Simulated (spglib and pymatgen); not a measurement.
Space group I4/mcm (No. 140); a = b = 10.2736 Å, c = 4.9765 Å, α = β = γ = 90.00°

```tsv
atom	site	symmetry	x	y	z
Ti	16k	m..	0.2228	0.0774	0.0000
Ti	4b	-42m	0.0000	0.5000	0.2500
Ga	8h	m.2m	0.1648	0.3352	0.0000
Ga	4a	422	0.0000	0.0000	0.2500
```

Task: List all atoms of the conventional cell.

Result: 32 atoms, in fractional coordinates:

```csv
atom,x,y,z
Ti,0.0774,0.2228,0.5000
Ti,0.0774,0.7772,0.0000
Ti,0.2228,0.0774,0.0000
Ti,0.2228,0.9226,0.5000
Ti,0.2772,0.4226,0.5000
Ti,0.2772,0.5774,0.0000
Ti,0.4226,0.2772,0.0000
Ti,0.4226,0.7228,0.5000
Ti,0.5774,0.2772,0.5000
Ti,0.5774,0.7228,0.0000
Ti,0.7228,0.4226,0.0000
Ti,0.7228,0.5774,0.5000
Ti,0.7772,0.0774,0.5000
Ti,0.7772,0.9226,0.0000
Ti,0.9226,0.2228,0.0000
Ti,0.9226,0.7772,0.5000
Ti,0.0000,0.5000,0.2500
Ti,0.0000,0.5000,0.7500
Ti,0.5000,0.0000,0.2500
Ti,0.5000,0.0000,0.7500
Ga,0.1648,0.3352,0.0000
Ga,0.1648,0.6648,0.5000
Ga,0.3352,0.1648,0.5000
Ga,0.3352,0.8352,0.0000
Ga,0.6648,0.1648,0.0000
Ga,0.6648,0.8352,0.5000
Ga,0.8352,0.3352,0.5000
Ga,0.8352,0.6648,0.0000
Ga,0.0000,0.0000,0.2500
Ga,0.0000,0.0000,0.7500
Ga,0.5000,0.5000,0.2500
Ga,0.5000,0.5000,0.7500
```

Structure: Materials Project mp-1188153, relaxed with DFT. By spglib and pymatgen, symprec 0.01 Å.
